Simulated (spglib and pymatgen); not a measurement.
Space group Fd-3m, origin choice 1 (No. 227); a = 11.415 Å, b = 11.415 Å, c = 11.415 Å, α = 90.00°, β = 90.00°, γ = 90.00°

```
atom  site  symmetry       x       y       z
----  ----  --------  ------  ------  ------
Ti     48f      2.mm  0.0000  0.0000  0.1802
Zn     16d      .-3m  0.6250  0.6250  0.6250
Zn     32e       .3m  0.4158  0.4158  0.4158
N      16c      .-3m  0.1250  0.1250  0.1250
```

Primitive lattice vectors (Å):
```
0.0000  5.7077  5.7077
5.7077  0.0000  5.7077
5.7077  5.7077  0.0000
```

### Question
Give the reciprocal lattice vectors (with 2π) and the volume of the Brillouin zone.

### Answer
rows in 1/Å:
```
-0.5504   0.5504   0.5504
 0.5504  -0.5504   0.5504
 0.5504   0.5504  -0.5504
```

Zone volume 0.6670 Å⁻³.

### Question
How many irreducible k-points remain of a Γ-centred 4×4×4 mesh, with time reversal?

### Answer
8 of 64.

Coordinates from mp-697075 of the Materials Project (computed, not measured). Analysis: spglib and pymatgen, 0.01 Å.
